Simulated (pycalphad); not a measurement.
# Effect of Ti content in Fe-Ti

Source of the numbers: pycalphad with the COST 507 light-alloy database (1999); pressure 1 atm. These are 1990s assessments: newer ones move some temperatures and phases. Amounts are mole fractions of atoms. Kinetics are ignored, which matters at the lower temperatures.

```
alloy             liquidus (K)  first solid  solidus (K)           phases at 800 K
----------------  ------------  -----------  -----------  ------------------------
Fe-0.17Ti (at.%)             ?          bcc            ?                  bcc 1.00
Fe-0.69Ti (at.%)          1802          bcc         1784                  bcc 1.00
Fe-1.38Ti (at.%)          1792          bcc         1760  bcc 0.98, LAVES_C14 0.02
Fe-2.07Ti (at.%)          1781          bcc         1739  bcc 0.96, LAVES_C14 0.04
Fe-2.76Ti (at.%)          1771          bcc         1719  bcc 0.93, LAVES_C14 0.07
```

Problem. Complete the blanks.

Solution. 
- Fe-0.17Ti (at.%), liquidus (K): 1809
- Fe-0.17Ti (at.%), solidus (K): 1804

Database names, with the compositions (at.%) that they take in these runs: LAVES_C14: Fe 67-71 Ti 29-33.
